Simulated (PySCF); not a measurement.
Gas-phase reaction: 2 AlI → I2 + 2 Al

Computed with PySCF (xtb for GFN2) and rigid-rotor harmonic-oscillator thermochemistry at 1 bar. 'Table' is the NASA 1993 thermochemical table (part measured, part estimated). After a fit of one offset per element over all species, the range-separated, M06-2X, PBE0/def2-QZVP and CCSD(T)/def2-TZVPP enthalpies, where run, lie to one side of the table for I2 (+16 kJ/mol): a fault of the table's entry, another state or a shared error of the levels is possible; this was not checked at source. † marks an energy on the PBE0/def2-TZVP geometry and frequencies; other levels use their own. Open shells (unrestricted): Al (multiplicity 2, electronic degeneracy 6); the rest are closed-shell singlets. GFN2 has no spin-polarisation term. Spin-orbit splitting is ignored; it lowers the true energy and changes the entropy of Al. B3LYP is the form with VWN-RPA correlation. I: scalar-relativistic def2 core potential, no spin-orbit coupling. The harmonic model lacks anharmonicity and excited electronic states, which grow with temperature; levels with a mode under 35 cm⁻¹ are left out. The table's entry may be an old estimate for AlI (not checked at source).

log10 K (1 bar standard state):

| T (K) | table | B3LYP/def2-TZVP† | GFN2-xTB | HF/def2-TZVP† | M06-2X/def2-TZVP† |
|---|---|---|---|---|---|
| 800 | -33.2 | -31.5 | -44.0 | -27.3 | -34.6 |
| 1000 | -25.5 | -24.2 | -34.1 | -20.8 | -26.6 |
| 1400 | -16.7 | -15.7 | -22.8 | -13.4 | -17.5 |
| 1600 | -14.0 | -13.1 | -19.3 | -11.0 | -14.7 |
| 2500 | -7.0 | -6.5 | -10.3 | -5.1 | -7.4 |
Ten kJ in ΔG° is worth 0.65 decades in K at 800 K and 0.21 at 2500 K.
